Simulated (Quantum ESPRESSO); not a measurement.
Field gradients of LiYSe2 from a PBE PAW density (pw.x of a modified build of Quantum ESPRESSO, JTH datasets) with the all-electron reconstruction of Petrilli and co-workers. The input of pw.x:

```
&CONTROL
  calculation = 'scf'
  prefix = 'x'
  pseudo_dir = './pseudo'
  outdir = './out'
  tprnfor = .true.
/
&SYSTEM
  ibrav = 0
  nat = 4
  ntyp = 3
  ecutwfc = 40
  ecutrho = 160
  occupations = 'fixed'
  nbnd = 17
/
&ELECTRONS
  conv_thr = 1e-11
/
ATOMIC_SPECIES
Li 6.940 Li.GGA_PBE-JTH.UPF
Y 88.906 Y.GGA_PBE-JTH.UPF
Se 78.971 Se.GGA_PBE-JTH.UPF
CELL_PARAMETERS angstrom
    2.029659947586     1.171824717102     6.453910000000
   -2.029659947586     1.171824717102     6.453910000000
    0.000000000000    -2.343649434204     6.453910000000
ATOMIC_POSITIONS crystal
Li     0.500000000000     0.500000000000     0.500000000000
Y      0.000000000000    -0.000000000000     0.000000000000
Se     0.751086000000     0.751086000000     0.751086000000
Se     0.248914000000     0.248914000000     0.248914000000
K_POINTS automatic
7 7 7 0 0 0
```
The cell comes from the Materials Project (a computed structure). It is LiYSe2 in R-3m; whether this form has been observed was not checked. Stability against distortions was not tested. The run has no spin polarisation.

Vzz is the sum of three terms, each taken along its main axis: the smooth valence density, the ions (nucleus and frozen core) with the augmentation charges of all other spheres, and the all-electron minus smooth density in the atom's own sphere. The split hangs on the datasets.  Cores are frozen. Y, Se had no test against all-electron runs.

| site | smooth valence density | ions and other spheres | own sphere | Vzz (a.u.) |
|---|---|---|---|---|
| Y (atom 2) | 0.102 | -0.103 | ___ | ___ |
| Se (atoms 3, 4) | -0.001 | 0.001 | ___ | ___ |

**Question.** Some entries are withheld; supply them.

**Answer.** 
- Y (atom 2), own sphere: 0.047
- Y (atom 2), Vzz (a.u.): 0.045
- Se (atoms 3, 4), own sphere: -0.043
- Se (atoms 3, 4), Vzz (a.u.): -0.043
